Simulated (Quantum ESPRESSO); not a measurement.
# Hf7CoO16 (HfO248 Co2 d5p12): parallel and opposed starts, part 2 of 2

Does Hf7CoO16 (HfO248 Co2 d5p12) prefer parallel or opposed moments?

Quantum ESPRESSO 7.5; PBE; plane waves with GBRV 1.5 PBE potentials, no spin-orbit coupling.

So far, absolute magnetization (μB): step 2 (run 1 (ferro ++)) 10.2.

## Step 3: Run 2, typed as antiferro +−

Contents of pw.in:

```
&CONTROL
  calculation = 'scf'
  prefix = 'pwscf'
  outdir = './tmp'
  pseudo_dir = './pseudo'
  disk_io = 'nowf'
/
&SYSTEM
  ibrav = 0
  celldm(1) = 8
  nat = 48
  ntyp = 4
  ecutwfc = 40
  ecutrho = 280
  nbnd = 245
  occupations = 'smearing'
  smearing = 'fd'
  degauss = 0.00367493
  nspin = 2
  starting_magnetization(1) = 0.1765
  starting_magnetization(2) = 0
  starting_magnetization(3) = 0
  starting_magnetization(4) = -0.1765
/
&ELECTRONS
  conv_thr = 9.6d-08
  electron_maxstep = 150
  mixing_beta = 0.3
/
ATOMIC_SPECIES
Co1    58.9332 co_pbe_v1.2.uspp.F.UPF
Hf    178.4900 hf_pbe_v1.uspp.F.UPF
O      15.9990 o_pbe_v1.2.uspp.F.UPF
Co2    58.9332 co_pbe_v1.2.uspp.F.UPF
CELL_PARAMETERS alat
   2.4174321449275    0.0000000000000    0.0000000000000
   0.0000000000000    2.4448331737346    0.0000000000000
  -0.2002908908703    0.0000000000000    1.2339035233316
ATOMIC_POSITIONS crystal
Co1     0.1377500000    0.0198500000    0.2080000000
Hf      0.3622500000    0.2698500000    0.2920000000
Hf      0.3622500000    0.4801500000    0.7920000000
Hf      0.1377500000    0.2301500000    0.7080000000
O       0.0369500000    0.1659000000    0.3466000000
O       0.4630500000    0.4159000000    0.1534000000
O       0.4630500000    0.3341000000    0.6534000000
O       0.0369500000    0.0841000000    0.8466000000
O       0.2244500000    0.3791000000    0.4800000000
O       0.2755500000    0.1291000000    0.0200000000
O       0.2755500000    0.1209000000    0.5200000000
O       0.2244500000    0.3709000000    0.9800000000
Hf      0.1377500000    0.5198500000    0.2080000000
Hf      0.3622500000    0.7698500000    0.2920000000
Hf      0.3622500000    0.9801500000    0.7920000000
Hf      0.1377500000    0.7301500000    0.7080000000
O       0.0369500000    0.6659000000    0.3466000000
O       0.4630500000    0.9159000000    0.1534000000
O       0.4630500000    0.8341000000    0.6534000000
O       0.0369500000    0.5841000000    0.8466000000
O       0.2244500000    0.8791000000    0.4800000000
O       0.2755500000    0.6291000000    0.0200000000
O       0.2755500000    0.6209000000    0.5200000000
O       0.2244500000    0.8709000000    0.9800000000
Co2     0.6377500000    0.0198500000    0.2080000000
Hf      0.8622500000    0.2698500000    0.2920000000
Hf      0.8622500000    0.4801500000    0.7920000000
Hf      0.6377500000    0.2301500000    0.7080000000
O       0.5369500000    0.1659000000    0.3466000000
O       0.9630500000    0.4159000000    0.1534000000
O       0.9630500000    0.3341000000    0.6534000000
O       0.5369500000    0.0841000000    0.8466000000
O       0.7244500000    0.3791000000    0.4800000000
O       0.7755500000    0.1291000000    0.0200000000
O       0.7755500000    0.1209000000    0.5200000000
O       0.7244500000    0.3709000000    0.9800000000
Hf      0.6377500000    0.5198500000    0.2080000000
Hf      0.8622500000    0.7698500000    0.2920000000
Hf      0.8622500000    0.9801500000    0.7920000000
Hf      0.6377500000    0.7301500000    0.7080000000
O       0.5369500000    0.6659000000    0.3466000000
O       0.9630500000    0.9159000000    0.1534000000
O       0.9630500000    0.8341000000    0.6534000000
O       0.5369500000    0.5841000000    0.8466000000
O       0.7244500000    0.8791000000    0.4800000000
O       0.7755500000    0.6291000000    0.0200000000
O       0.7755500000    0.6209000000    0.5200000000
O       0.7244500000    0.8709000000    0.9800000000
K_POINTS automatic
2 2 3 0 0 0
```

Launch:

```bash
$ OMP_NUM_THREADS=1 mpirun -n 4 pw.x -in pw.in > pw.out
```

The log of the run:

```text
[banner, memory and clock lines left out]
Program PWSCF v.7.5 starts

     one sub-group per band group will be used

     bravais-lattice index     =            0
     lattice parameter (alat)  =       8.0000  a.u.
     unit-cell volume          =    3733.8313 (a.u.)^3
     number of atoms/cell      =           48
     number of atomic types    =            4
     number of electrons       =       394.00
     number of Kohn-Sham states=          245
     kinetic-energy cutoff     =      40.0000  Ry
     charge density cutoff     =     280.0000  Ry
     scf convergence threshold =      9.6E-08
     mixing beta               =       0.3000
     number of iterations used =            8  plain     mixing
     Exchange-correlation= SLA  PW   PBE  PBE
                           (   1   4   3   4   0   0   0)

     celldm(1)=   8.000000  celldm(2)=   0.000000  celldm(3)=   0.000000
     celldm(4)=   0.000000  celldm(5)=   0.000000  celldm(6)=   0.000000

     crystal axes: (cart. coord. in units of alat)
               a(1) = (   2.417432   0.000000   0.000000 )
               a(2) = (   0.000000   2.444833   0.000000 )
               a(3) = (  -0.200291   0.000000   1.233904 )

     reciprocal axes: (cart. coord. in units 2 pi/alat)
               b(1) = (  0.413662 -0.000000  0.067147 )
               b(2) = (  0.000000  0.409026 -0.000000 )
               b(3) = (  0.000000  0.000000  0.810436 )

     PseudoPot. # 1 for Co read from file:
     co_pbe_v1.2.uspp.F.UPF
     Pseudo is Ultrasoft + core correction, Zval = 17.0

     PseudoPot. # 2 for Hf read from file:
     hf_pbe_v1.uspp.F.UPF
     Pseudo is Ultrasoft + core correction, Zval = 12.0

     PseudoPot. # 3 for O  read from file:
     o_pbe_v1.2.uspp.F.UPF
     Pseudo is Ultrasoft + core correction, Zval =  6.0

     PseudoPot. # 4 for Co read from file:
     co_pbe_v1.2.uspp.F.UPF
     Pseudo is Ultrasoft + core correction, Zval = 17.0

     atomic species   valence    mass     pseudopotential
     Co1              17.00    58.93320     Co( 1.00)
     Hf               12.00   178.49000     Hf( 1.00)
     O                 6.00    15.99900     O ( 1.00)
     Co2              17.00    58.93320     Co( 1.00)

     Starting magnetic structure
     atomic species   magnetization
     Co1             0.176
     Hf              0.000
     O               0.000
     Co2            -0.176

     No symmetry found

   Cartesian axes

     site n.     atom                  positions (alat units)
         1        Co1    tau(   1) = (   0.2913408   0.0485299   0.2566519  )
         2        Hf     tau(   2) = (   0.8172299   0.6597382   0.3602998  )
         3        Hf     tau(   3) = (   0.7170844   1.1738866   0.9772516  )
         4        Hf     tau(   4) = (   0.1911953   0.5626784   0.8736037  )
         5        O      tau(   5) = (   0.0199033   0.4055978   0.4276710  )
         6        O      tau(   6) = (   1.0886673   1.0168061   0.1892808  )
         7        O      tau(   7) = (   0.9885219   0.8168188   0.8062326  )
         8        O      tau(   8) = (  -0.0802422   0.2056105   1.0446227  )
         9        O      tau(   9) = (   0.4464530   0.9268363   0.5922737  )
        10        O      tau(  10) = (   0.6621176   0.3156280   0.0246781  )
        11        O      tau(  11) = (   0.5619722   0.2955803   0.6416298  )
        12        O      tau(  12) = (   0.3463076   0.9067886   1.2092255  )
        13        Hf     tau(  13) = (   0.2913408   1.2709465   0.2566519  )
        14        Hf     tau(  14) = (   0.8172299   1.8821548   0.3602998  )
        15        Hf     tau(  15) = (   0.7170844   2.3963032   0.9772516  )
        16        Hf     tau(  16) = (   0.1911953   1.7850949   0.8736037  )
        17        O      tau(  17) = (   0.0199033   1.6280144   0.4276710  )
        18        O      tau(  18) = (   1.0886673   2.2392227   0.1892808  )
        19        O      tau(  19) = (   0.9885219   2.0392354   0.8062326  )
        20        O      tau(  20) = (  -0.0802422   1.4280271   1.0446227  )
        21        O      tau(  21) = (   0.4464530   2.1492528   0.5922737  )
        22        O      tau(  22) = (   0.6621176   1.5380445   0.0246781  )
        23        O      tau(  23) = (   0.5619722   1.5179969   0.6416298  )
        24        O      tau(  24) = (   0.3463076   2.1292052   1.2092255  )
        25        Co2    tau(  25) = (   1.5000568   0.0485299   0.2566519  )
        26        Hf     tau(  26) = (   2.0259459   0.6597382   0.3602998  )
        27        Hf     tau(  27) = (   1.9258005   1.1738866   0.9772516  )
        28        Hf     tau(  28) = (   1.3999114   0.5626784   0.8736037  )
        29        O      tau(  29) = (   1.2286194   0.4055978   0.4276710  )
        30        O      tau(  30) = (   2.2973834   1.0168061   0.1892808  )
        31        O      tau(  31) = (   2.1972380   0.8168188   0.8062326  )
        32        O      tau(  32) = (   1.1284739   0.2056105   1.0446227  )
        33        O      tau(  33) = (   1.6551691   0.9268363   0.5922737  )
        34        O      tau(  34) = (   1.8708337   0.3156280   0.0246781  )
        35        O      tau(  35) = (   1.7706882   0.2955803   0.6416298  )
[...]
46        O      tau(  46) = (   1.8708337   1.5380445   0.0246781  )
        47        O      tau(  47) = (   1.7706882   1.5179969   0.6416298  )
        48        O      tau(  48) = (   1.5550236   2.1292052   1.2092255  )

     number of k points=     8  Fermi-Dirac smearing, width (Ry)=  0.0037
                       cart. coord. in units 2pi/alat
        k(    1) = (   0.0000000   0.0000000   0.0000000), wk =   0.0833333
        k(    2) = (   0.0000000   0.0000000   0.2701454), wk =   0.1666667
        k(    3) = (   0.0000000  -0.2045129   0.0000000), wk =   0.0833333
        k(    4) = (   0.0000000  -0.2045129   0.2701454), wk =   0.1666667
        k(    5) = (  -0.2068310   0.0000000  -0.0335734), wk =   0.0833333
        k(    6) = (  -0.2068310   0.0000000   0.2365719), wk =   0.1666667
        k(    7) = (  -0.2068310  -0.2045129  -0.0335734), wk =   0.0833333
        k(    8) = (  -0.2068310  -0.2045129   0.2365719), wk =   0.1666667

     Dense  grid:   295461 G-vectors     FFT dimensions: ( 108, 108,  54)

     Smooth grid:   127595 G-vectors     FFT dimensions: (  80,  80,  45)

     Check: negative core charge=   -0.000005
     Generating pointlists ...
     new r_m :   0.1980 (alat units)  1.5841 (a.u.) for type    1
     new r_m :   0.1980 (alat units)  1.5841 (a.u.) for type    2
     new r_m :   0.1980 (alat units)  1.5841 (a.u.) for type    3
     new r_m :   0.1980 (alat units)  1.5841 (a.u.) for type    4

     Initial potential from superposition of free atoms

     starting charge     363.9999, renormalised to     394.0000

     negative rho (up, down):  8.147E-01 8.147E-01
     Starting wfcs are  336 randomized atomic wfcs

     Self-consistent Calculation

     iteration #  1     ecut=    40.00 Ry     beta= 0.30
     Davidson diagonalization with overlap
     ethr =  1.00E-02,  avg # of iterations =  2.0

     negative rho (up, down):  7.944E-01 7.944E-01

     total energy              =   -3819.14659181 Ry
     estimated scf accuracy    <     150.42217206 Ry

     total magnetization       =    -0.00 Bohr mag/cell
     absolute magnetization    =     0.23 Bohr mag/cell

     iteration #  2     ecut=    40.00 Ry     beta= 0.30
     Davidson diagonalization with overlap
     ethr =  1.00E-02,  avg # of iterations =  5.2

     negative rho (up, down):  7.903E-01 7.903E-01

     total energy              =   -3810.22039958 Ry
     estimated scf accuracy    <     509.84175733 Ry

     total magnetization       =    -0.04 Bohr mag/cell
     absolute magnetization    =     0.55 Bohr mag/cell

     [... further iterations left out ...]

     iteration # 29     ecut=    40.00 Ry     beta= 0.30
     Davidson diagonalization with overlap
     ethr =  7.33E-11,  avg # of iterations =  2.0

     negative rho (up, down):  8.057E-01 8.057E-01

     total energy              =   -3862.31328877 Ry
     estimated scf accuracy    <       0.00000040 Ry

     total magnetization       =     0.00 Bohr mag/cell
     absolute magnetization    =     9.69 Bohr mag/cell

     iteration # 30     ecut=    40.00 Ry     beta= 0.30
     Davidson diagonalization with overlap
     ethr =  7.33E-11,  avg # of iterations =  1.5

     negative rho (up, down):  8.057E-01 8.057E-01

     Magnetic moment per site  (integrated on atomic sphere of radius R)
     atom   1 (R=0.198)  charge= 14.1683  magn=  2.9891
     atom   2 (R=0.198)  charge=  7.4097  magn= -0.0028
     atom   3 (R=0.198)  charge=  7.4099  magn= -0.0006
     atom   4 (R=0.198)  charge=  7.4104  magn= -0.0003
     atom   5 (R=0.198)  charge=  5.5639  magn=  0.2926
     atom   6 (R=0.198)  charge=  5.6793  magn= -0.0167
     atom   7 (R=0.198)  charge=  5.6784  magn= -0.0138
     atom   8 (R=0.198)  charge=  5.5918  magn=  0.2136
     atom   9 (R=0.198)  charge=  5.6621  magn=  0.0031
     atom  10 (R=0.198)  charge=  5.5848  magn=  0.1732
     atom  11 (R=0.198)  charge=  5.5970  magn=  0.1601
     atom  12 (R=0.198)  charge=  5.6610  magn=  0.0055
     atom  13 (R=0.198)  charge=  7.4101  magn=  0.0000
     atom  14 (R=0.198)  charge=  7.4102  magn= -0.0034
     atom  15 (R=0.198)  charge=  7.4078  magn=  0.0016
     atom  16 (R=0.198)  charge=  7.4100  magn=  0.0017
     atom  17 (R=0.198)  charge=  5.6764  magn=  0.0196
     atom  18 (R=0.198)  charge=  5.5709  magn= -0.2582
     atom  19 (R=0.198)  charge=  5.6725  magn= -0.0042
     atom  20 (R=0.198)  charge=  5.6806  magn=  0.0087
     atom  21 (R=0.198)  charge=  5.5783  magn=  0.1829
     atom  22 (R=0.198)  charge=  5.6621  magn=  0.0030
     atom  23 (R=0.198)  charge=  5.6613  magn= -0.0034
     atom  24 (R=0.198)  charge=  5.5990  magn=  0.1016
[...]
atom  33 (R=0.198)  charge=  5.6621  magn= -0.0031
     atom  34 (R=0.198)  charge=  5.5848  magn= -0.1732
     atom  35 (R=0.198)  charge=  5.5969  magn= -0.1601
     atom  36 (R=0.198)  charge=  5.6610  magn= -0.0055
     atom  37 (R=0.198)  charge=  7.4101  magn= -0.0000
     atom  38 (R=0.198)  charge=  7.4102  magn=  0.0034
     atom  39 (R=0.198)  charge=  7.4078  magn= -0.0016
     atom  40 (R=0.198)  charge=  7.4100  magn= -0.0017
     atom  41 (R=0.198)  charge=  5.6764  magn= -0.0196
     atom  42 (R=0.198)  charge=  5.5709  magn=  0.2581
     atom  43 (R=0.198)  charge=  5.6725  magn=  0.0042
     atom  44 (R=0.198)  charge=  5.6806  magn= -0.0087
     atom  45 (R=0.198)  charge=  5.5783  magn= -0.1829
     atom  46 (R=0.198)  charge=  5.6621  magn= -0.0030
     atom  47 (R=0.198)  charge=  5.6613  magn=  0.0034
     atom  48 (R=0.198)  charge=  5.5990  magn= -0.1016

     End of self-consistent calculation

     [... lines left out ...]
     the Fermi energy is    10.3899 ev

!    total energy              =   -3862.31328879 Ry
     estimated scf accuracy    <       0.00000002 Ry
     smearing contrib. (-TS)   =      -0.00290424 Ry
     internal energy E=F+TS    =   -3862.31038456 Ry

     The total energy is F=E-TS. E is the sum of the following terms:
     one-electron contribution =   -1003.72762689 Ry
     hartree contribution      =     720.75792028 Ry
     xc contribution           =   -1361.57652543 Ry
     ewald contribution        =   -2217.76415252 Ry

     total magnetization       =     0.00 Bohr mag/cell
     absolute magnetization    =     9.69 Bohr mag/cell

     convergence has been achieved in  30 iterations
```

Wall time 79 min (4 MPI ranks of Intel Xeon at 2.50GHz (Skylake/Cascade Lake), shared host); peak memory 3.5 GiB; 5.2 h of CPU time.

Spin moment in the atom's sphere by element, in μB:

| element | atoms | mean | spread (r.m.s.) | least | largest |
| --- | --- | --- | --- | --- | --- |
| Co | 2 | 0.00 | 2.99 | -2.99 | 2.99 |
| Hf | 14 | 0.00 | 0.00 | 0.00 | 0.00 |
| O | 32 | 0.00 | 0.14 | -0.29 | 0.29 |

The atoms farthest from the mean of their element:

```
atom        x, y, z (Å)  spin moment in the atom's sphere (μB)
 Co1   1.23, 0.21, 1.09                                   2.99
Co25   6.35, 0.21, 1.09                                  -2.99
  O5   0.08, 1.72, 1.81                                   0.29
 O29   5.20, 1.72, 1.81                                  -0.29
 O18   4.61, 9.48, 0.80                                  -0.26
 O42   9.73, 9.48, 0.80                                   0.26
  O8  -0.34, 0.87, 4.42                                   0.21
 O32   4.78, 0.87, 4.42                                  -0.21
```

Read from the output:

* smearing term TS: 0.03951 eV
* magnetization: 0 μB
* absolute magnetization: 9.691 μB
* final state: antiferromagnetic

## Step 4: Energies of the orders

An order is kept where moments of 0.15 μB or more survive with the typed signs; meshes match where a doubled cell samples the same k points as the first cell.

Orders:

| start | final state | typed order kept | energy over the lowest (meV a seeded atom) | largest site moment (μB) | net moment (μB a cell of the first run) | mesh matched | CPU time (s) |
| --- | --- | --- | --- | --- | --- | --- | --- |
| ferro ++ | ferromagnetic | yes | 0.3288 | 2.997 | 9.972 | yes | 19035 |
| antiferro +- | antiferromagnetic | yes | 0 | 2.989 | 0 | yes | 18825 |

## Step 5: Results

```yaml
lowest_state_found: antiferromagnetic (from antiferro +-)
largest_site_moment: 2.99 μB
next_state_with_moments: ferromagnetic, 0.329 meV a seeded atom higher
```

The two lowest states lie so close that the mesh, the smearing, the functional or spin–orbit coupling could swap them. This is the lowest of 2 collinear or spinless starts, no proof of the ground state. No Hubbard term acts here. In such compounds local and semilocal functionals without one often delocalise the d electrons, and can shrink or lose moments and miss the size, sign and order of the couplings. The smearing term is large for its width, so states at the Fermi level are partly filled: at this level the cell is a metal or has a gap of a few widths at most.

[Logs and program files are shortened in this print: banners, set-up blocks, solver, clock and traceback lines can be left out without a mark of their own.]

[Logs are printed without paths, hosts, clocks, repeated set-up lines and the standing remarks that a program may print on its own settings, such as how far it seeks lower states.]

[Hosts, paths, dates, database ids (printed as entryN), source tags and the programs' standing remarks are cut or masked in the printed files.]

[Where a cell is said to come from a database of computed structures, the database is the Materials Project.]
